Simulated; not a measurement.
Subject: the energy change on adding N to slab B from N2 (gas). Reaction: cell B + 1/2 N2 (gas) → cell A. The sign is products less reactants.

Cell A: a slab of TiN (rock salt, Fm-3m) cut along (100), 33 atoms, square cell of 6.01 Å (36.1 Å²), symmetry P4mm, 8.6 Å thick under 16 Å of vacuum, in-plane vectors held at the crystal's; planes from bottom to top: Ti4N4 × 3 | Ti3N4 | Ti | N, its two faces unlike (dipole correction applied); added, foreign or displaced atoms, above the top plane: N bound to 1 Ti at 1.66 Å; partly filled levels (a metallic host or states in the gap) with PBE; against B it holds N more, on a cell with eight atoms a plane; spin state with PBE: net moment 0.2 μB a cell, k-point mesh 4×4×1.
```xyz
33
Lattice="6.0062 0.0000 0.0000 0.0000 6.0062 0.0000 0.0000 0.0000 24.6494" Properties=species:S:1:pos:R:3 pbc="T T T"
Ti    -0.0012    -0.0012     8.1175
N      1.5016     1.5016     7.9021
N      0.0031     0.0031    10.0925
Ti     1.5016     1.5016    10.0770
Ti     0.0393     0.0393    12.2075
N      1.5016     1.5016    12.2208
N     -0.0356    -0.0356    14.3459
Ti     1.5016     1.5016    14.8494
Ti    -0.0012     3.0043     8.1175
N      1.5016     4.5047     7.9617
N      0.0031     3.0000    10.0925
Ti     1.5016     4.5047    10.1908
Ti     0.0393     2.9638    12.2075
N      1.5016     4.5047    12.2820
N     -0.0356     3.0387    14.3459
Ti     1.5016     4.5047    14.2638
Ti     3.0043    -0.0012     8.1175
N      4.5047     1.5016     7.9617
N      3.0000     0.0031    10.0925
Ti     4.5047     1.5016    10.1908
Ti     2.9638     0.0393    12.2075
N      4.5047     1.5016    12.2820
N      3.0387    -0.0356    14.3459
Ti     4.5047     1.5016    14.2638
Ti     3.0043     3.0043     8.1175
N      4.5047     4.5047     7.9318
N      3.0000     3.0000    10.0925
Ti     4.5047     4.5047    10.1203
Ti     2.9638     2.9638    12.2075
N      4.5047     4.5047    12.2766
N      3.0387     3.0387    14.3459
Ti     4.5047     4.5047    14.2384
N      1.5016     1.5016    16.5121
```

Cell B: a slab of TiN (rock salt, Fm-3m) cut along (100), 32 atoms, square cell of 6.01 Å (36.1 Å²), symmetry P4/nmm, 6.4 Å thick under 16 Å of vacuum, in-plane vectors held at the crystal's; planes from bottom to top: Ti4N4 × 4; all atoms within 0.5 Å of the crystal's sites, so no reconstruction; partly filled levels (a metallic host or states in the gap) with PBE; spin state with PBE: run without spin, k-point mesh 4×4×1.
```xyz
32
Lattice="6.0062 0.0000 0.0000 0.0000 6.0062 0.0000 0.0000 0.0000 22.3705" Properties=species:S:1:pos:R:3 pbc="T T T"
Ti     0.0000     0.0000     8.1378
N      1.5016     1.5016     7.9646
N      0.0000     0.0000    10.0905
Ti     1.5016     1.5016    10.1840
Ti     0.0000     0.0000    12.1865
N      1.5016     1.5016    12.2800
N      0.0000     0.0000    14.4060
Ti     1.5016     1.5016    14.2327
Ti     0.0000     3.0031     8.1378
N      1.5016     4.5047     7.9646
N      0.0000     3.0031    10.0905
Ti     1.5016     4.5047    10.1840
Ti     0.0000     3.0031    12.1865
N      1.5016     4.5047    12.2800
N      0.0000     3.0031    14.4060
Ti     1.5016     4.5047    14.2327
Ti     3.0031     0.0000     8.1378
N      4.5047     1.5016     7.9646
N      3.0031     0.0000    10.0905
Ti     4.5047     1.5016    10.1840
Ti     3.0031     0.0000    12.1865
N      4.5047     1.5016    12.2800
N      3.0031     0.0000    14.4060
Ti     4.5047     1.5016    14.2327
Ti     3.0031     3.0031     8.1378
N      4.5047     4.5047     7.9646
N      3.0031     3.0031    10.0905
Ti     4.5047     4.5047    10.1840
Ti     3.0031     3.0031    12.1865
N      4.5047     4.5047    12.2800
N      3.0031     3.0031    14.4060
Ti     4.5047     4.5047    14.2327
```

Reference: an isolated N2 molecule (singlet) in a box of 11 × 11 × 13 Å.

All numbers come from an electronic-structure code, plane waves with PAW, the program's default PAW set, cutoff 420 eV, 500 eV for r2SCAN. The structures are at rest with PBE, within the held lattices; other levels are single points on them. Neutral cells; Fermi-Dirac smearing of at most 0.05 eV in the solids, energies taken to zero width. The lattices are those relaxed with PBE, so at other levels the solids can be strained, which adds to the spread. Larger cells are relaxed from a start prepared with the learned potential CHGNet, on a coarser mesh till forces fall under 0.03 eV/Å, which some starts already meet. A dispersion term (D3(BJ), or D4 for r2SCAN) was computed beside these levels and is taken off wherever the name lacks it. No zero-point or thermal terms. Cells are local rest points, mostly with their start's symmetry. Spin states are those reached from the starting moments, not proven ground states. No correction for cell size. Cell A has symmetry P4mm and got no random move, so less symmetric positions, which may lie lower, weren't tried.

**Question.** Predict the value from r2SCAN.

**Answer.** 2.02 eV, for cell B + 1/2 N2 (gas) → cell A.

**Question.** How does the value move with the functional?

**Answer.** 
```json
[
 {"Functional": "PBE", "value (eV)": "2.23", "less r2SCAN": "0.21"}
]
```

The levels span 0.21 eV, from r2SCAN (2.02) to PBE (2.23).
